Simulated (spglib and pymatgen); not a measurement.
Simulated powder pattern, Cu Kα, λ = 1.54184 Å (kinematic, ideal powder, no thermal factors, no anomalous dispersion; the 14 strongest lines at most, above 1 %, up to 2θ = 90°):

| 2θ (°) | I/Imax (%) |
|---|---|
| 4.96 | 100 |
| 24.10 | 15 |
| 29.21 | 54 |
| 30.31 | 96 |
| 32.02 | 17 |
| 39.09 | 11 |
| 39.67 | 11 |
| 42.59 | 26 |
| 44.67 | 9.9 |
| 53.17 | 19 |
| 53.85 | 19 |
| 63.05 | 16 |
| 70.97 | 8.6 |
| 87.52 | 10 |

### Question
Which structure gives this pattern?
(A) RuC3Br2O3, C2/m (No. 12), a = 10.8759 Å, b = 7.5039 Å, c = 9.5667 Å, α = γ = 90.00°, β = 106.36°
(B) BaH5BrO3, P4/nmm, origin choice 1 (No. 129), a = b = 4.6454 Å, c = 11.8776 Å, α = β = γ = 90.00°
(C) Ba7Ru4Br2O15, R-3m, hexagonal axes (No. 166), a = b = 5.8978 Å, c = 53.4453 Å, α = β = 90.00°, γ = 120.00°
(D) BaH4(BrO)2, C2/c (No. 15), a = 10.5792 Å, b = 7.2683 Å, c = 8.4920 Å, α = γ = 90.00°, β = 113.62°

### Answer
C, Ba7Ru4Br2O15, R-3m, hexagonal axes (No. 166), a = b = 5.8978 Å, c = 53.4453 Å, α = β = 90.00°, γ = 120.00°

Other candidates: RuC3Br2O3, DFT-relaxed, Materials Project mp-649950; BaH5BrO3, DFT-relaxed, Materials Project mp-642844; BaH4(BrO)2, DFT-relaxed, Materials Project mp-696806.

The structure is the DFT-relaxed one (GGA, GGA+U or r2SCAN) of Materials Project entry mp-556877. By spglib and pymatgen, symprec 0.01 Å.
